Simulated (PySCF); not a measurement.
Lewis adducts of Ga(H)3. Isolated molecules, 0 K electronic values unless said otherwise. One relaxed conformer stands for each flexible species; it need not be the lowest. Strings in code marks are SMILES.

These are PBE0-D3(BJ)/def2-TZVP // PBE0-D3(BJ)/def2-SVP in PySCF values and carry that method's errors. Delta-SCF ions had no search for a lower state. Excitations are Tamm–Dancoff values on a coarser integration grid. The basis has no diffuse functions, so Rydberg states are missing or too high.

| species | vertical ionisation energy (Delta-SCF) (eV) | T1 excitation (TDA) (eV) | S1 excitation (TDA) (eV) | dipole moment (D) | S1 oscillator strength |
|---|---|---|---|---|---|
| free Lewis acid (`[GaH3]`) | 11.14 | – | – | 0.00 | – |
| free base NH3 (`N`) | 10.86 | – | – | 1.78 | – |
| adduct with H2O | 10.12 | 5.47 | 5.79 | – | 0.002 |
| free base H2O | 12.53 | – | – | 2.10 | – |
| free base N(CH3)3 (`CN(C)C`) | 8.19 | 5.76 | 5.99 | 0.41 | 0.052 |
| adduct with O(CH3)2 ([Ga(H)3(O(CH3)2)]) | 9.78 | 5.87 | 6.33 | – | 0.004 |
| adduct with NCH ([Ga(H)3(NCH)]) | 9.89 | – | 5.32 | 5.92 | 0.000 |
| adduct with H2S | 10.16 | 5.86 | 6.29 | – | 0.000 |
